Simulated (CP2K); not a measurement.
**Input and output of a self-consistent single point for CoAgO2 (P1, 8 atoms in the cell) (CP2K)**

Method: LDA (Pade form), GPW, DZVP-MOLOPT-SR-GTH basis, GTH-PADE potentials (GTH_POTENTIALS) run with CP2K.

The input file:

```
&GLOBAL
  PROJECT coago2
  RUN_TYPE ENERGY_FORCE
  PRINT_LEVEL LOW
&END GLOBAL
&FORCE_EVAL
  METHOD Quickstep
  STRESS_TENSOR ANALYTICAL
  &DFT
    BASIS_SET_FILE_NAME BASIS_MOLOPT
    POTENTIAL_FILE_NAME GTH_POTENTIALS
    &QS
      METHOD GPW
      EPS_DEFAULT 1E-10
    &END QS
    &MGRID
      CUTOFF 600
      REL_CUTOFF 60
      NGRIDS 5
    &END MGRID
    &SCF
      SCF_GUESS ATOMIC
      EPS_SCF 1E-6
      MAX_SCF 100
      ADDED_MOS 14
      &DIAGONALIZATION
        ALGORITHM STANDARD
      &END DIAGONALIZATION
      &MIXING
        METHOD BROYDEN_MIXING
        ALPHA 0.3
        NBUFFER 8
        BETA 1.5
      &END MIXING
    &END SCF
    &KPOINTS
      SCHEME MONKHORST-PACK 6 6 2
      GAMMA_CENTERED T
    &END KPOINTS
    &XC
      &XC_FUNCTIONAL PADE
      &END XC_FUNCTIONAL
    &END XC
    &PRINT
      &MO
        EIGENVALUES T
        OCCUPATION_NUMBERS T
        NDIGITS 8
        FILENAME mo
        &EACH
          QS_SCF 0
        &END EACH
        ADD_LAST NUMERIC
      &END MO
      &MULLIKEN OFF
      &END MULLIKEN
    &END PRINT
  &END DFT
  &SUBSYS
    &CELL
      A 2.86152000 0.00000000 0.00000000
      B -1.43076000 2.47814900 0.00000000
      C 0.00000000 0.00000000 12.28569000
      PERIODIC XYZ
    &END CELL
    &COORD
      Co       0.02007213    -0.02720760    -0.02207738
      Co       0.06014486     0.05517599     6.08728911
      Ag       1.48003251     0.84326454     9.25887684
      Ag      -0.04406168     1.61859806     3.06558680
      O        1.40382451     0.89439867     7.11168223
      O        0.01696023     1.65803037     5.28827697
      O       -0.03866486     1.61500475     0.90906735
      O        1.39397087     0.77717974    11.30120080
    &END COORD
    &KIND Co
      BASIS_SET DZVP-MOLOPT-SR-GTH
      POTENTIAL GTH-PADE-q17
    &END KIND
    &KIND Ag
      BASIS_SET DZVP-MOLOPT-SR-GTH
      POTENTIAL GTH-PADE-q11
    &END KIND
    &KIND O
      BASIS_SET DZVP-MOLOPT-SR-GTH
      POTENTIAL GTH-PADE-q6
    &END KIND
  &END SUBSYS
  &PRINT
    &FORCES ON
    &END FORCES
    &STRESS_TENSOR ON
    &END STRESS_TENSOR
  &END PRINT
&END FORCE_EVAL
```

Output (repeated stretches shortened):

```
 GLOBAL| Method name                                                        CP2K
 GLOBAL| Project name                                                     coago2
 GLOBAL| Run type                                                   ENERGY_FORCE

 TOTAL NUMBERS AND MAXIMUM NUMBERS

  Total number of            - Atomic kinds:                                   3
                             - Atoms:                                          8
                             - Shell sets:                                     8
                             - Shells:                                        50
                             - Primitive Cartesian functions:                 42
                             - Cartesian basis functions:                    178
                             - Spherical basis functions:                    154

  Maximum angular momentum of- Orbital basis functions:                        3
                             - Local part of the GTH pseudopotential:          2
                             - Non-local part of the GTH pseudopotential:      4

 SCF PARAMETERS         Density guess:                                    ATOMIC
                        max_scf:                                             100
                        max_diis:                                              4
                        eps_scf:                                        1.00E-06
                        eps_diis:                                       1.00E-01
                        eps_eigval:                                     1.00E-05
                        level_shift [a.u.]:                             0.000000
                        added MOs                                        14    0
                        Mixing method:                            BROYDEN_MIXING
                                                charge density mixing in g-space
                        No outer SCF

 Extrapolation method: initial_guess

 Number of electrons:                                                         80
 Number of occupied orbitals:                                                 40
 Number of molecular orbitals:                                                54

 Number of orbital functions:                                                154
 Number of independent orbital functions:                                    154

 SCF WAVEFUNCTION OPTIMIZATION

  Step     Update method      Time    Convergence         Total energy    Change
     1 NoMix/Diag. 0.30E+00      -     1.70586070      -429.6833691405 -4.30E+02
     2 Broy./Diag. 0.30E+00      -     0.62548636      -424.5123246048  5.17E+00
     3 Broy./Diag. 0.30E+00      -     0.12433390      -431.3565952403 -6.84E+00
     4 Broy./Diag. 0.30E+00      -     0.06097951      -428.7271699399  2.63E+00
     5 Broy./Diag. 0.30E+00      -     0.03513478      -428.5061959120  2.21E-01
     6 Broy./Diag. 0.30E+00      -     0.01584292      -429.1994979346 -6.93E-01
     7 Broy./Diag. 0.30E+00      -     0.01298506      -428.7418418209  4.58E-01
   [... 12 lines left out ...]
    20 Broy./Diag. 0.30E+00      -     0.00000496      -428.8509674152  1.56E-05
    21 Broy./Diag. 0.30E+00      -     0.00000267      -428.8510350614 -6.76E-05
    22 Broy./Diag. 0.30E+00      -     0.00000179      -428.8510598245 -2.48E-05
    23 Broy./Diag. 0.30E+00      -     0.00000108      -428.8510540934  5.73E-06
    24 Broy./Diag. 0.30E+00      -     0.00000071      -428.8510423352  1.18E-05

  *** SCF run converged in    24 steps ***

  Electronic density on regular grids:        -79.9999999546        0.0000000454
  Core density on regular grids:               79.9999999955       -0.0000000045
  Total charge density on r-space grids:        0.0000000409
  Total charge density g-space grids:           0.0000000409

  Overlap energy of the core charge distribution:               0.00000001332248
  Self energy of the core charge distribution:               -743.11233023158627
  Core Hamiltonian energy:                                    215.99351352018746
  Hartree energy:                                             153.01320441139100
  Exchange-correlation energy:                                -54.74543004848420

  Total energy:                                              -428.85104233516950

 ENERGY| Total FORCE_EVAL ( QS ) energy [hartree]           -428.851041425371932

 FORCES| Atomic forces [hartree/bohr]
 FORCES|   Atom     x               y               z               |f|
 FORCES|      1 -2.75514953E-02 -7.46064365E-03 -2.70891611E-03   2.86720129E-02
 FORCES|      2 -2.88793038E-02 -1.51934087E-02  5.85015716E-02   6.69872206E-02
 FORCES|      3 -3.43614599E-03 -2.45471893E-04 -2.09014169E-02   2.11834035E-02
 FORCES|      4  2.20650743E-04  4.35510537E-04  3.79049239E-03   3.82180439E-03
 FORCES|      5  1.75743545E-02 -2.40624375E-03 -1.21336713E-02   2.14912523E-02
 FORCES|      6  1.25847672E-02  1.67185054E-02 -4.30234224E-02   4.78424462E-02
 FORCES|      7  1.43103865E-02  1.75172080E-03 -2.71168485E-03   1.46700007E-02
 FORCES|      8  1.50772981E-02  5.97101285E-03  1.91415289E-02   2.50873682E-02
 FORCES| Sum    -9.94879223E-05 -4.29018341E-04 -4.55186353E-05
 FORCES| Total atomic force                                       4.42748833E-04

 STRESS| Analytical stress tensor [bar]
 STRESS|                        x                   y                   z
 STRESS|      x       -6.90890250431E+04   5.57408513838E+01   4.04380732300E+03
 STRESS|      y        5.57408513838E+01  -5.89690439589E+04  -1.78151245159E+04
 STRESS|      z        4.04380732300E+03  -1.78151245159E+04  -4.80847346962E+04
 STRESS| 1/3 Trace                                            -5.87142678994E+04
```

The run converged in 24 iterations.

The starting cell comes from a database of computed structures (which also holds hypothetical and non-ambient phases and stackings), without a prior relaxation at this level. Its atoms were displaced at random from the sites of space group no. 194. Spin polarisation is off, so a magnetic state, if there is one, cannot be reached. Values carry the incompleteness of an atom-centred basis. With a pressure of about -6 GPa the cell is away from its equilibrium volume at this level. Forces in this geometry exceed 1 eV/Å.

Cost on one core of a shared machine: roughly 6 min.
